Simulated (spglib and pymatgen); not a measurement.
```cif
data_Ba4F24Tb4
_chemical_formula_sum 'Ba4 Tb4 F24'
_space_group_name_H-M_alt 'P-1'
_space_group_IT_number 2
_space_group_name_Hall '-P 1'
_cell_length_a 7.52284
_cell_length_b 8.80757
_cell_length_c 8.94320
_cell_angle_alpha 102.213
_cell_angle_beta 96.588
_cell_angle_gamma 113.458
loop_
_space_group_symop_operation_xyz
  'x, y, z'
  '-x, -y, -z'
loop_
_atom_site_label
_atom_site_type_symbol
_atom_site_symmetry_multiplicity
_atom_site_Wyckoff_symbol
_atom_site_fract_x
_atom_site_fract_y
_atom_site_fract_z
_atom_site_occupancy
Ba1 Ba 2 i 0.71200 0.23420 0.45730 1
Ba2 Ba 2 i 0.29870 0.31590 0.76740 1
Tb1 Tb 2 i 0.22970 0.78210 0.06190 1
Tb2 Tb 2 i 0.17440 0.26200 0.27590 1
F1 F 2 i 0.90990 0.03490 0.30620 1
F2 F 2 i 0.59790 0.37240 0.00430 1
F3 F 2 i 0.23990 0.04650 0.14130 1
F4 F 2 i 0.08960 0.75620 0.26930 1
F5 F 2 i 0.12130 0.38960 0.50280 1
F6 F 2 i 0.87070 0.27920 0.20390 1
F7 F 2 i 0.51090 0.37150 0.29850 1
F8 F 2 i 0.31360 0.17840 0.46760 1
F9 F 2 i 0.09570 0.24030 0.01460 1
F10 F 2 i 0.30700 0.54770 0.28960 1
F11 F 2 i 0.51920 0.10210 0.71800 1
F12 F 1 d 0.50000 0.00000 0.00000 1
F13 F 1 c 0.00000 0.50000 0.00000 1
```

### Question
Compute the powder pattern for Ag Kα radiation (λ = 0.560885 Å).

### Answer
Simulated powder pattern, Ag Kα, λ = 0.560885 Å (kinematic, ideal powder, no thermal factors, no anomalous dispersion; the 30 strongest lines at most, above 1 %, up to 2θ = 30°):

```csv
2θ (°),I/Imax (%),hkl
7.40,18,(1 1 -1)
7.52,13,(0 -1 2)
7.56,25,(1 -2 0)
8.30,100,(020)
8.84,90,(1 -1 2)
8.98,61,(1 1 -2)
9.01,16,(-2 1 1)+(-1 2 1)
9.03,46,(-1 1 2)
9.55,42,(2 -2 0)
9.56,50,(200)
9.59,26,(012)
10.81,15,(-2 1 2)
12.09,28,(1 -3 2)
12.18,12,(112)
13.86,18,(3 -2 1)
14.51,16,(2 2 -1)+(0 -1 4)
14.78,20,(1 3 -2)
14.82,17,(-1 0 4)
14.89,19,(-2 3 2)
15.06,19,(0 -2 4)
15.13,16,(004)
15.16,11,(2 -4 0)
15.17,35,(1 -4 0)+(220)
15.97,12,(-3 1 3)
16.08,13,(3 -3 2)
16.11,13,(3 -1 2)
16.32,16,(032)
16.64,13,(040)+(1 -4 3)
18.01,14,(-4 3 1)+(2 2 -4)
18.05,18,(-1 2 4)
```

The structure is the DFT-relaxed one (GGA, GGA+U or r2SCAN) of Materials Project entry mp-622591. Analysis: spglib and pymatgen, 0.01 Å.
